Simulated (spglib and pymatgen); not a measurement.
Na2SbF5 structure problem

```cif
data_F20Na8Sb4
_chemical_formula_sum 'Na8 Sb4 F20'
_space_group_name_H-M_alt 'P212121'
_space_group_IT_number 19
_space_group_name_Hall 'P 2ac 2ab'
_cell_length_a 5.40116
_cell_length_b 7.99905
_cell_length_c 11.08375
_cell_angle_alpha 90.000
_cell_angle_beta 90.000
_cell_angle_gamma 90.000
loop_
_atom_site_label
_atom_site_type_symbol
_atom_site_symmetry_multiplicity
_atom_site_Wyckoff_symbol
_atom_site_fract_x
_atom_site_fract_y
_atom_site_fract_z
_atom_site_occupancy
Na1 Na 4 a 0.57330 0.35320 0.06310 1
Na2 Na 4 a 0.00750 0.60200 0.24070 1
Sb1 Sb 4 a 0.49330 0.41880 0.38310 1
F1 F 4 a 0.77620 0.09980 0.07320 1
F2 F 4 a 0.39320 0.49580 0.21210 1
F3 F 4 a 0.13930 0.05140 0.44370 1
F4 F 4 a 0.32740 0.14640 0.69910 1
F5 F 4 a 0.32020 0.13520 0.12600 1
```

Problem. Compute the powder pattern for Cu Kα radiation (λ = 1.54184 Å).

Solution. Simulated powder pattern, Cu Kα, λ = 1.54184 Å (kinematic, ideal powder, no thermal factors, no anomalous dispersion; the 30 strongest lines at most, above 1 %, up to 2θ = 90°):

```tsv
2θ (°)	I/Imax (%)	hkl
18.27	55	(101)
19.49	100	(012)
21.41	84	(111)
22.23	33	(020)
23.65	13	(021)
25.58	10	(112)
27.75	77	(120)
28.92	15	(121)
29.29	54	(103)
31.39	17	(113)
32.31	13	(004)
33.01	13	(023)
33.17	17	(200)
34.60	12	(031)
36.02	11	(211)
36.44	9.9	(104)
38.76	18	(212)
41.12	28	(132)
41.15	10	(221)
43.10	13	(124)
45.67	22	(115)
47.50	39	(223)
48.55	14	(140)
48.69	17	(231)
50.72	15	(016)
54.90	11	(143)
56.01	11	(320)
61.96	11	(216)
63.66	13	(136)
64.70	11	(332)
```

The structure is the DFT-relaxed one (GGA, GGA+U or r2SCAN) of Materials Project entry mp-27936. (spglib and pymatgen; tolerance 0.01 Å.)
